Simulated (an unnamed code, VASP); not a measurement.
# NaCl: VASP beside the unnamed code

Wanted: the spread between two codes on one cell, functional and k mesh.

Calculated with the unnamed code; plane waves, with VASP 6.6.1 beside it; G0W0 gap at PBE.

The database entry behind the starting cell differs from later determinations by our own check (an axis about 0.4 % short against later determinations), so it need not match the best structure at ambient conditions.

**1. The starting structure**

The structure is cubic, space group Fm-3m (No. 225). The conventional cell has a = 5.620 Å, b = 5.620 Å, c = 5.620 Å, α = 90.00°, β = 90.00°, γ = 90.00°. Na has 6 Cl at 2.81 Å nearest. Nearest to Cl lie 6 Na at 2.81 Å. Farther neighbours and most contacts between anions are not listed.

**2. VASP: G0W0 gap, PBE**

Quasiparticle shifts depend on high empty states and on the cores, so they are the hardest test of two PAW sets.

Lines of VASP's logs that name or quote its potential files are left out.

The run reads the wave functions of an earlier VASP run, which isn't shown here.

INCAR

```
SYSTEM = NaCl
PREC = Accurate
ENCUT = 400
ISMEAR = 0
SIGMA = 0.01
LREAL = .FALSE.
GGA = PE
NBANDS = 104
ALGO = EVGW0
NELMGW = 1
ENCUTGW = 100
NOMEGA = 48
PRECFOCK = Fast
NBANDSGW = 16
LWAVE = .TRUE.
LCHARG = .FALSE.
```

POSCAR

```
NaCl
1.0
    0.0000000000      2.8100000000      2.8100000000
    2.8100000000      0.0000000000      2.8100000000
    2.8100000000      2.8100000000      0.0000000000
Na Cl
1 1
Direct
    0.0000000000      0.0000000000      0.0000000000
    0.5000000000      0.5000000000      0.5000000000
```

KPOINTS

```
Automatic mesh
0
Gamma
6 6 6
0 0 0
```

The projector-augmented-wave data sets are Na_sv_GW and Cl_GW (PBE family, release 64).

The run is started by

```console
mpirun -np 8 vasp_std
```

Numbers of over 12 decimals in the logs are rounded to 6 here.

The log of the run:

```text
[banner, memory and clock lines left out]
running    8 mpi-ranks, on    1 nodes
 distrk:  each k-point on    8 cores,    1 groups
 distr:  one band on    1 cores,    8 groups

 POSCAR found type information on POSCAR NaCl
 POSCAR found :  2 types and       2 ions
|                                                                             |
|           W    W    AA    RRRRR   N    N  II  N    N   GGGG   !!!           |
|           W    W   A  A   R    R  NN   N  II  NN   N  G    G  !!!           |
|           W    W  A    A  R    R  N N  N  II  N N  N  G       !!!           |
|           W WW W  AAAAAA  RRRRR   N  N N  II  N  N N  G  GGG   !            |
|           WW  WW  A    A  R   R   N   NN  II  N   NN  G    G                |
|           W    W  A    A  R    R  N    N  II  N    N   GGGG   !!!           |
|                                                                             |
|     For optimal performance we recommend to set                             |
|       NCORE = 2 up to number-of-cores-per-socket                            |
|     NCORE specifies how many cores store one orbital (NPAR=cpu/NCORE).      |
|     This setting can greatly improve the performance of VASP for DFT.       |
|     The default, NCORE=1 might be grossly inefficient on modern             |
|     multi-core architectures or massively parallel machines. Do your        |
|     Unfortunately you need to use the default for GW and RPA                |
|     calculations (for HF NCORE is supported but not extensively tested      |
|     yet).                                                                   |
|                                                                             |

|                                                                             |
|           W    W    AA    RRRRR   N    N  II  N    N   GGGG   !!!           |
|           W    W   A  A   R    R  NN   N  II  NN   N  G    G  !!!           |
|           W    W  A    A  R    R  N N  N  II  N N  N  G       !!!           |
|           W WW W  AAAAAA  RRRRR   N  N N  II  N  N N  G  GGG   !            |
|           WW  WW  A    A  R   R   N   NN  II  N   NN  G    G                |
|           W    W  A    A  R    R  N    N  II  N    N   GGGG   !!!           |
|                                                                             |
|     The default for ENCUTGWSOFT is different in this version of VASP.       |
|     please manually set ENCUTGWSOFT =100 in the INCAR file.                 |
|                                                                             |

 LDA part: xc-table for (Slater+PW92), standard interpolation
 found WAVECAR, reading the header
 POSCAR, INCAR and KPOINTS ok, starting setup
 FFT: planning ... GRIDC
 FFT: planning ... GRID_SOFT
 FFT: planning ... GRID
 reading WAVECAR
 the WAVECAR file was read successfully
 initial charge from wavefunction

 The Fermi energy was updated, please check that it is located mid-gap
 values below the HOMO (VB) or above the LUMO (CB) will cause erroneous energies
 E-fermi :   1.7024

 calculate exact exchange contribution
 the WAVEDER file was read successfully
energies w=
    0.000    0.000    1.615    0.000    3.223    0.000    4.820    0.000
    6.401    0.000    7.962    0.000    9.499    0.000   11.011    0.000
   12.496    0.000   13.956    0.000   15.390    0.000   16.802    0.000
   18.192    0.000   19.564    0.000   20.922    0.000   22.269    0.000
   23.610    0.000   24.948    0.000   26.290    0.000   27.639    0.000
   29.002    0.000   30.384    0.000   31.793    0.000   33.234    0.000
   34.717    0.000   36.250    0.000   37.843    0.000   39.507    0.000
   41.256    0.000   43.105    0.000   45.072    0.000   47.178    0.000
   49.450    0.000   51.917    0.000   54.619    0.000   57.603    0.000
   60.928    0.000   64.671    0.000   68.931    0.000   73.837    0.000
   79.565    0.000   86.357    0.000   94.553    0.000  104.654    0.000
  117.419    0.000  134.064    0.000  156.657    0.000  189.036    0.000
 responsefunction array rank=     120
 LDA part: xc-table for (Slater+PW92), standard interpolation

 allocating   6 responsefunctions rank=   120
 shmem allocating  48 responsefunctions rank=   120
 response function shared by NCSHMEM nodes    1
 Doing            6  frequencies on each core in blocks of           48
NQ=   1    0.0000    0.0000    0.0000,
|.........|.........|.........|.........|.........|.........|.........|.........
 performed        385000 updates of chi_q(r,r)
 total number of BLAS operations         39.33 Gflops
NQ=   2    0.1667    0.0000    0.0000,
|.........|.........|.........|.........|.........|.........|.........|.........
 performed       1076000 updates of chi_q(r,r)
 total number of BLAS operations         99.14 Gflops
NQ=   3    0.3333    0.0000    0.0000,
|.........|.........|.........|.........|.........|.........|.........|.........
 performed       1767000 updates of chi_q(r,r)
 total number of BLAS operations        152.25 Gflops
NQ=   4    0.5000    0.0000    0.0000,
|.........|.........|.........|.........|.........|.........|.........|.........
 performed       2291000 updates of chi_q(r,r)
 total number of BLAS operations        201.22 Gflops
NQ=   5    0.1667    0.1667    0.0000,
|.........|.........|.........|.........|.........|.........|.........|.........
 performed       2905000 updates of chi_q(r,r)
 total number of BLAS operations        247.48 Gflops
NQ=   6    0.3333    0.1667    0.0000,
|.........|.........|.........|.........|.........|.........|.........|.........
 performed       3875000 updates of chi_q(r,r)
 total number of BLAS operations        329.87 Gflops
NQ=   7    0.5000    0.1667    0.0000,
|.........|.........|.........|.........|.........|.........|.........|.........
 performed       4845000 updates of chi_q(r,r)
 total number of BLAS operations        405.99 Gflops
NQ=   8   -0.3333    0.1667    0.0000,
|.........|.........|.........|.........|.........|.........|.........|.........
 performed       5815000 updates of chi_q(r,r)
 total number of BLAS operations        482.10 Gflops
NQ=   9   -0.1667    0.1667    0.0000,
|.........|.........|.........|.........|.........|.........|.........|.........
 performed       6612000 updates of chi_q(r,r)
 total number of BLAS operations        544.65 Gflops
NQ=  10    0.3333    0.3333    0.0000,
|.........|.........|.........|.........|.........|.........|.........|.........
 performed       7226000 updates of chi_q(r,r)
 total number of BLAS operations        597.83 Gflops
NQ=  11    0.5000    0.3333    0.0000,
|.........|.........|.........|.........|.........|.........|.........|.........
 performed       8196000 updates of chi_q(r,r)
 total number of BLAS operations        678.63 Gflops
NQ=  12   -0.3333    0.3333    0.0000,
|.........|.........|.........|.........|.........|.........|.........|.........
 performed       8993000 updates of chi_q(r,r)
 total number of BLAS operations        743.73 Gflops
NQ=  13    0.5000    0.5000    0.0000,
|.........|.........|.........|.........|.........|.........|.........|.........
 performed       9477000 updates of chi_q(r,r)
 total number of BLAS operations        776.56 Gflops
NQ=  14    0.5000    0.3333    0.1667,
|.........|.........|.........|.........|.........|.........|.........|.........
 performed      10454000 updates of chi_q(r,r)
 total number of BLAS operations        856.32 Gflops
NQ=  15   -0.3333    0.3333    0.1667,
|.........|.........|.........|.........|.........|.........|.........|.........
 performed      11344000 updates of chi_q(r,r)
 total number of BLAS operations        933.41 Gflops
NQ=  16   -0.3333    0.5000    0.1667,
|.........|.........|.........|.........|.........|.........|.........|.........
 performed      12141000 updates of chi_q(r,r)
 total number of BLAS operations       1002.43 Gflops
 resolving degeneracies of screened two electron integrals

 calculate QP shifts <psi_nk| G(iteration)W_0 |psi_nk>: iteration 1
 writing wavefunctions
 entering main loop
```

From OUTCAR (step 2):

```text
ion  position               nearest neighbor table
   1  0.000  0.000  0.000-
   2  0.500  0.500  0.500-

  LATTYP: Found a face centered cubic cell.
 ALAT       =     5.6200000000

 Subroutine GETGRP returns: Found 48 space group operations
 (whereof 48 operations were pure point group operations)

The static configuration has the point symmetry O_h .

 Found     16 irreducible k-points:

   k-points           NKPTS =     16   k-points in BZ     NKDIM =    216   number of bands    NBANDS=    104

   dimension x,y,z NGX =    28 NGY =   28 NGZ =   28
   dimension x,y,z NGXF=    56 NGYF=   56 NGZF=   56

   ENCUT  =  400.0 eV  29.40 Ry    5.42 a.u.   6.48  6.48  6.48*2*pi/ulx,y,z

   NELECT =      16.0000    total number of electrons

  energy-cutoff  :      400.00
  volume of cell :       44.38
      direct lattice vectors                 reciprocal lattice vectors
     0.000000000  2.810000000  2.810000000    -0.177935943  0.177935943  0.177935943
     2.810000000  0.000000000  2.810000000     0.177935943 -0.177935943  0.177935943
     2.810000000  2.810000000  0.000000000     0.177935943  0.177935943 -0.177935943

 k-points in reciprocal lattice and weights: Automatic mesh
   0.00000000  0.00000000  0.00000000       0.005
   0.16666667  0.00000000  0.00000000       0.037
   0.33333333  0.00000000  0.00000000       0.037
   0.50000000  0.00000000  0.00000000       0.019
   0.16666667  0.16666667  0.00000000       0.028
   0.33333333  0.16666667  0.00000000       0.111
   0.50000000  0.16666667  0.00000000       0.111
  -0.33333333  0.16666667  0.00000000       0.111
  -0.16666667  0.16666667  0.00000000       0.056
[...]
-0.33333333  0.33333333  0.16666667       0.111
  -0.33333333  0.50000000  0.16666667       0.056

 E-fermi :   1.7024

 QP shifts <psi_nk| G(iteration)W_0 |psi_nk>: iteration 1
 for sc-GW calculations column KS-energies equals QP-energies in previous step
 and V_xc(KS)=  KS-energies - (<T + V_ion + V_H > + <T+V_H+V_ion>^1  + <V_x>^1)
 k-point   1 :       0.0000    0.0000    0.0000
  band No.  KS-energies  QP-energies   sigma(KS)   V_xc(KS)     V^pw_x(r,r')   Z            occupation Imag(sigma)
    ...
      5     -13.5584     -14.9489     -16.9101     -14.9637     -24.2366       0.7144       2.0000       1.6870
      6      -0.8754      -2.6662     -16.7769     -14.5356     -18.8681       0.7990       2.0000       0.1878
      7      -0.8754      -2.6662     -16.7769     -14.5356     -18.8681       0.7990       2.0000       0.1878
      8      -0.8754      -2.6662     -16.7769     -14.5356     -18.8681       0.7990       2.0000       0.1878
      9       4.2803       5.2292      -7.0545      -8.1647      -4.1182       0.8547       0.0000      -0.1492
     10      10.1739      11.4759      -6.7623      -8.3076      -3.5249       0.8425       0.0000      -0.1949
     11      10.1739      11.4759      -6.7623      -8.3076      -3.5249       0.8425       0.0000      -0.1949
     12      10.1739      11.4759      -6.7623      -8.3076      -3.5249       0.8425       0.0000      -0.1949
    ...

 k-point   2 :       0.1667    0.0000    0.0000
  band No.  KS-energies  QP-energies   sigma(KS)   V_xc(KS)     V^pw_x(r,r')   Z            occupation Imag(sigma)
    ...
      5     -13.4760     -14.8575     -17.0115     -15.0784     -24.3236       0.7147       2.0000       1.6596
      6      -1.4842      -3.3597     -16.0039     -13.6419     -18.0975       0.7940       2.0000       0.2014
      7      -0.9458      -2.7530     -16.7032     -14.4401     -18.8032       0.7985       2.0000       0.1897
      8      -0.9458      -2.7530     -16.7032     -14.4401     -18.8032       0.7985       2.0000       0.1897
      9       5.0980       6.1097      -7.5443      -8.7392      -4.5933       0.8467       0.0000      -0.1552
     10       9.4182      10.5718      -6.6391      -8.0117      -3.4376       0.8404       0.0000      -0.1964
     11      10.4557      11.7949      -6.9418      -8.5378      -3.6609       0.8391       0.0000      -0.2024
     12      10.4557      11.7949      -6.9418      -8.5378      -3.6609       0.8391       0.0000      -0.2024
    ...

 k-point   3 :       0.3333    0.0000    0.0000
  band No.  KS-energies  QP-energies   sigma(KS)   V_xc(KS)     V^pw_x(r,r')   Z            occupation Imag(sigma)
    ...
      5     -13.3037     -14.6644     -17.2282     -15.3249     -24.5115       0.7149       2.0000       1.6057
      6      -2.4278      -4.4819     -15.2362     -12.6471     -17.4513       0.7933       2.0000       0.2350
      7      -1.0802      -2.9166     -16.5708     -14.2670     -18.6891       0.7971       2.0000       0.1936
      8      -1.0802      -2.9166     -16.5708     -14.2670     -18.6891       0.7971       2.0000       0.1936
      9       6.2036       7.2062      -7.1278      -8.3115      -4.1302       0.8471       0.0000      -0.1644
     10       9.2425      10.5162      -7.7342      -9.2697      -4.4049       0.8296       0.0000      -0.2208
     11      10.2717      11.6936      -7.4118      -9.1049      -4.1478       0.8398       0.0000      -0.1993
     12      10.2717      11.6936      -7.4118      -9.1049      -4.1478       0.8398       0.0000      -0.1993
    ...

 k-point   4 :       0.5000    0.0000    0.0000
  band No.  KS-energies  QP-energies   sigma(KS)   V_xc(KS)     V^pw_x(r,r')   Z            occupation Imag(sigma)
    ...
      5     -13.2136     -14.5671     -17.3444     -15.4583     -24.6138       0.7176       2.0000       1.5785
      6      -2.8274      -4.9489     -14.9808     -12.2905     -17.2667       0.7886       2.0000       0.2532
      7      -1.1444      -2.9961     -16.5110     -14.1880     -18.6383       0.7971       2.0000       0.1954
      8      -1.1444      -2.9961     -16.5110     -14.1880     -18.6383       0.7971       2.0000       0.1954
      9       6.4039       7.3370      -6.6320      -7.7284      -3.6778       0.8511       0.0000      -0.1611
     10       9.8485      11.2863      -8.6734     -10.4323      -5.1145       0.8174       0.0000      -0.2618
     11      10.0434      11.4691      -7.5090      -9.2052      -4.2748       0.8405       0.0000      -0.1951
     12      10.0434      11.4691      -7.5090      -9.2052      -4.2748       0.8405       0.0000      -0.1951
    ...

[... 4 further parts left out ...]
```

[end of part 1 of 2]

[Lines on the potential files, build, host, timing and source positions are cut from VASP's logs without a mark.]

[Logs are printed without paths, hosts, clocks, repeated set-up lines and the standing remarks that a program may print on its own settings, such as how far it seeks lower states.]

[Hosts, paths, dates, database ids (printed as entryN), source tags and the programs' standing remarks are cut or masked in the printed files.]
